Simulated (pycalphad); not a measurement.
CALPHAD calculation (pycalphad, COST 507 light-alloy database (1999)), 1 atm. No gas phase is included, though pure Mg would boil below 1500 K. The database dates from 1999; later assessments differ in places, in temperatures and in the compounds included. Kinetics are ignored, which matters at the lower temperatures.

How does the equilibrium phase assembly of Cu-1.078Mg (wt.%) change on cooling from 1500 K to 350 K?


```csv
T (K),phases above,phases below
1324.6,liquid,fcc + liquid
1143.3,fcc + liquid,fcc
633.1,fcc,fcc + LAVES_C15
```
Changes were sought between steps of 50 K, so a narrower field can be missed.

Database names, with the compositions (at.%) that they take in these runs: LAVES_C15: Cu 67 Mg 33.
